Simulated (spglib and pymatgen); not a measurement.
## K$_{2}$HfF$_{6}$: one structure

Space group C2/c (No. 15); a = 6.5232 Å, b = 11.3354 Å, c = 6.8310 Å, α = 90.00°, β = 90.92°, γ = 90.00°

| atom | site | symmetry | x | y | z |
|---|---|---|---|---|---|
| K | 8f | 1 | 0.5198 | 0.1558 | 0.0019 |
| Hf | 4e | 2 | 0.0000 | 0.0489 | 0.7500 |
| F | 8f | 1 | 0.0307 | 0.0990 | 0.4539 |
| F | 8f | 1 | 0.3099 | 0.3055 | 0.2257 |
| F | 8f | 1 | 0.2905 | 0.0127 | 0.2227 |

Q: Treat the ions as point charges K +1, Hf +4, F -1: what are the Madelung potentials and the lattice sum per formula unit?

A: Ewald energy -119.79 eV per K2HfF6 (-11558 kJ/mol). Potentials: K (8f) -11.11 V, Hf (4e) -35.97 V, F (8f at 0.031, 0.099, 0.454) 14.05 V, F (8f at 0.310, 0.305, 0.226) 11.12 V, F (8f at 0.291, 0.013, 0.223) 11.58 V (zero of potential: the cell average). This is the point-charge term alone, without repulsion, polarisation or covalency.

Structure: Materials Project mp-14128, relaxed with DFT. Worked out with spglib and pymatgen to 0.01 Å.
